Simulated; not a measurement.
# VSi2 in I4/mmm

Space group I4/mmm (No. 139); a = 3.141 Å, b = 3.141 Å, c = 7.809 Å, α = 90.00°, β = 90.00°, γ = 90.00°

```csv
atom,site,symmetry,x,y,z
V,2a,4/mmm,0.0000,0.0000,0.0000
Si,4e,4mm,0.0000,0.0000,0.3354
```

In the conventional cell, repeated periodically, the V atom at (0.0000, 0.0000, 0.0000) of the first cell is replaced by Sc; no atom relaxes.

Which space group has the crystal after this change?

Tetragonal, point group 4/mmm (order 16, from 16), Pearson symbol tP6. Geometry alone; nothing is said of energy. Sites in one of the equivalent settings:

Space group P4/mmm (No. 123); a = b = 3.1405 Å, c = 7.8087 Å, α = β = γ = 90.00°

| atom | site | symmetry | x | y | z |
|---|---|---|---|---|---|
| Sc | 1a | 4/mmm | 0.0000 | 0.0000 | 0.0000 |
| Si | 2g | 4mm | 0.0000 | 0.0000 | 0.3354 |
| Si | 2h | 4mm | 0.5000 | 0.5000 | 0.1646 |
| V | 1d | 4/mmm | 0.5000 | 0.5000 | 0.5000 |

The structure was relaxed: PBE, not spin-polarised, no dispersion term. The cell is a decorated prototype, which may or may not be a known phase. Analysis: spglib and pymatgen, 0.01 Å.
